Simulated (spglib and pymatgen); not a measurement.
```cif
data_Mg3Pd3Tb3
_chemical_formula_sum 'Tb3 Mg3 Pd3'
_space_group_name_H-M_alt 'P-62m'
_space_group_IT_number 189
_space_group_name_Hall 'P -6 -2'
_cell_length_a 7.43448
_cell_length_b 7.43448
_cell_length_c 4.06724
_cell_angle_alpha 90.000
_cell_angle_beta 90.000
_cell_angle_gamma 120.000
loop_
_atom_site_label
_atom_site_type_symbol
_atom_site_symmetry_multiplicity
_atom_site_Wyckoff_symbol
_atom_site_fract_x
_atom_site_fract_y
_atom_site_fract_z
_atom_site_occupancy
Tb1 Tb 3 f 0.00000 0.58798 0.00000 1
Mg1 Mg 3 g 0.75752 0.75752 0.50000 1
Pd1 Pd 2 d 0.33333 0.66667 0.50000 1
Pd2 Pd 1 a 0.00000 0.00000 0.00000 1
```

Q: Do the factor-group analysis of the Γ-point phonons.

A: Point group -6m2, 9 atoms in the primitive cell, 27 modes. Γ = 2A1' + 2A2' + 7E' + A1'' + 4A2'' + 2E''. Acoustic: E' + A2''. IR active: 6E' + 3A2''. Raman active: 2A1' + 6E' + 2E''. Silent: 2A2' + A1''. (Labels as in phonopy's character tables, standard setting.)

Q: State what symmetry allows for the dielectric, piezoelectric and elastic tensors.

A: 
| Property | Value |
|---|---|
| Point group | -6m2 |
| Centre of inversion | no |
| Chiral (Sohncke) group | no |
| Spontaneous polarisation | forbidden |
| Dielectric tensor | 2 independent; non-zero ε11, ε22, ε33 |
| Piezoelectric tensor | 1 independent; non-zero d11, d12, d26 |
| Elastic tensor | 5 independent; non-zero C11, C12, C13, C22, C23, C33, C44, C55, C66 |

(Cartesian frame: a along x, b in the xy plane; Voigt indices.)

Structure: Materials Project mp-1207014, relaxed with DFT. By spglib and pymatgen, symprec 0.01 Å.
